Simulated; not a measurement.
DFT, PBE, plane waves, the program's default PAW files: Al(111) slab of 6 layers, 1x1, O adatom, atoms displaced (Al6O), unrelaxed, 7 atoms. Basis and mesh were picked for this test and aren't claimed converged.

```json
{
 "cell": "2.86, 2.86, 23.29 Å; 90, 90, 60°",
 "distance_to_the_nearest_atom": "2.05 to 2.84 Å",
 "task": "single point",
 "k mesh": "10×10×1",
 "hamiltonian.xc": "pbe",
 "kind_of_files": "paw",
 "scf.occupations.method": "fermi_dirac",
 "scf.occupations.width": "0.05 eV",
 "scf.initial_density.chi_scale": "0.1",
 "output.forces": "true",
 "binding of workers (--pin)": "off",
 "k-point pools (--kpoint-pools)": "1",
 "memory maximum (--max-ram)": "8GiB",
 "accuracy": "medium (default)",
 "basis.precision": "auto (default)",
 "basis.xc_grid": "2 (default)",
 "scf.eigensolver.kind": "auto (default)",
 "scf.convergence.dr2_threshold": "1e-07 (default)",
 "scf.lower_state_search": "light (default)",
 "k-points after symmetry": "52",
 "bands_at_the_start": "19",
 "electrons": "24",
 "plane waves at Γ": "3245",
 "cutoff (eV)": "420",
 "FFT grid": "20×20×160",
 "symmetry_operations": "1"
}
```

Settings of this run: scf.mixing.algorithm = anderson, scf.mixing.preconditioner = auto, scf.mixing.ndim = 4, scf.algorithm = auto; 4 threads.

```
iteration  dr2 (eV)      Hψ
---------  --------  ------
1            6.53e3   17664
2            2.13e4   49032
3            1.23e4   34427
4            1.11e4   22252
5            4.77e3   18213
6            2.78e4   63720
7            1.39e4   35127
8            1.58e4   29471
9            8.46e3   38114
10           1.17e4   30596
11           1.45e4   41215
12           1.11e4   36204
13           8.62e3   39602
14           1.73e4   33167
…                 …       …
25           1.19e4   32595
26           3.85e3   31921
27           1.21e4   37166
28           4.41e3   26136
29           1.91e4   31637
30           1.20e4   32794
31           1.12e4   35658
32           9.96e3   34765
…                 …       …
42           2.29e2  122488
43           2.42e1   75578
44           2.14e0   47379
45          5.43e-3   36559
46          9.19e-6   23351
47          1.92e-7   10243
48          7.38e-9   35595
49          9.24e-9   23582
```

It converged after 49 SCF iterations (all cycles of the run, searches included).

The cycle is slow. Which setting should be changed?

Several could match; the one computed here: scf.mixing.algorithm = auto (default) (25 SCF iterations (all cycles of the run, searches included)), all else kept. The other changes of this size gave: scf.mixing.ndim = not set (31); scf.mixing.ndim = 1 (51); scf.mixing.ndim = 16 (57). With more settings changed, the fewest of all runs of this system: scf.mixing.algorithm = auto (default), scf.mixing.ndim = not set, scf.algorithm = direct_min (12). The first change moves the result by: energy under 0.001 meV/atom, forces (largest component) 0.060 meV/Å. Counts are of single runs.

Keys are those of the program.
